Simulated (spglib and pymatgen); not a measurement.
**KTi5Se8 in C2/m**

Space group C2/m (No. 12); a = 19.0058 Å, b = 3.6591 Å, c = 9.1288 Å, α = 90.00°, β = 104.29°, γ = 90.00°

| atom | site | symmetry | x | y | z |
|---|---|---|---|---|---|
| K | 2d | 2/m | 0.0000 | 0.5000 | 0.5000 |
| Ti | 2a | 2/m | 0.0000 | 0.0000 | 0.0000 |
| Ti | 4i | m | 0.3475 | 0.0000 | 0.0096 |
| Ti | 4i | m | 0.2907 | 0.0000 | 0.6491 |
| Se | 4i | m | 0.0736 | 0.5000 | 0.1718 |
| Se | 4i | m | 0.0860 | 0.0000 | 0.8165 |
| Se | 4i | m | 0.1618 | 0.0000 | 0.4970 |
| Se | 4i | m | 0.2394 | 0.0000 | 0.1581 |

### Question
Expand the sites to the full conventional cell.

### Answer
28 atoms, in fractional coordinates:

| atom | x | y | z |
|---|---|---|---|
| K | 0.0000 | 0.5000 | 0.5000 |
| K | 0.5000 | 0.0000 | 0.5000 |
| Ti | 0.0000 | 0.0000 | 0.0000 |
| Ti | 0.5000 | 0.5000 | 0.0000 |
| Ti | 0.1525 | 0.5000 | 0.9904 |
| Ti | 0.3475 | 0.0000 | 0.0096 |
| Ti | 0.6525 | 0.0000 | 0.9904 |
| Ti | 0.8475 | 0.5000 | 0.0096 |
| Ti | 0.2093 | 0.5000 | 0.3509 |
| Ti | 0.2907 | 0.0000 | 0.6491 |
| Ti | 0.7093 | 0.0000 | 0.3509 |
| Ti | 0.7907 | 0.5000 | 0.6491 |
| Se | 0.0736 | 0.5000 | 0.1718 |
| Se | 0.4264 | 0.0000 | 0.8282 |
| Se | 0.5736 | 0.0000 | 0.1718 |
| Se | 0.9264 | 0.5000 | 0.8282 |
| Se | 0.0860 | 0.0000 | 0.8165 |
| Se | 0.4140 | 0.5000 | 0.1835 |
| Se | 0.5860 | 0.5000 | 0.8165 |
| Se | 0.9140 | 0.0000 | 0.1835 |
| Se | 0.1618 | 0.0000 | 0.4970 |
| Se | 0.3382 | 0.5000 | 0.5030 |
| Se | 0.6618 | 0.5000 | 0.4970 |
| Se | 0.8382 | 0.0000 | 0.5030 |
| Se | 0.2394 | 0.0000 | 0.1581 |
| Se | 0.2606 | 0.5000 | 0.8419 |
| Se | 0.7394 | 0.5000 | 0.1581 |
| Se | 0.7606 | 0.0000 | 0.8419 |

The structure is the DFT-relaxed one (GGA, GGA+U or r2SCAN) of Materials Project entry mp-976257. Analysis: spglib and pymatgen, 0.01 Å.
